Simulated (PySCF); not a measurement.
Metal–ligand bonds in Cd(OCH3)1–Y. Gas-phase values, no solvent. One relaxed conformer stands for each flexible species; it need not be the lowest. Multiplicities are imposed; where one is given, others were not computed. In the def2 sets, heavy atoms carry core potentials. All members: neutral, multiplicity 1. Level: TPSSh-D3(BJ)/def2-TZVP // r2SCAN-D4/def2-SVP (PySCF), beside PBE-D3(BJ)/def2-TZVP // r2SCAN-D4/def2-SVP (PySCF) at the same geometries.  Orbital energies are measured against the vacuum level.

```csv
species,"LUMO, PBE (eV)","LUMO, TPSSh-D3(BJ) (eV)"
[Cd(OCH3)(Br)],-2.79,-2.27
[Cd(OCH3)(Cl)],-2.77,-2.24
[Cd(OCH3)2],-2.38,-1.84
[Cd(OCH3)(OH)],-2.37,-1.83
[Cd(OCH3)(SH)],-2.31,-1.80
[Cd(OCH3)(NH2)],-1.89,withheld
[Cd(OCH3)(CH3)],-1.35,-0.85
```

Question: Fit y = a + b·x, y being the LUMO at the first level, to the 6 complete rows by least squares, with x = the PBE value in eV. Give a, b and the rms residual, and predict the withheld value.

Answer: Means of the 6 rows: x̄ = -2.3283, ȳ = -1.805 eV. Σ(x − x̄)² = 1.3701 and Σ(x − x̄)(y − ȳ) = 1.344, so b = 0.981 and a = ȳ − b·x̄ = 0.479 eV. The rms residual is 0.012 eV. At x = -1.89 the line gives -1.38 eV. The run for [Cd(OCH3)(NH2)] gave -1.37 eV, so the line is off by 0.01 eV, within twice the rms residual.

Codes: PySCF.
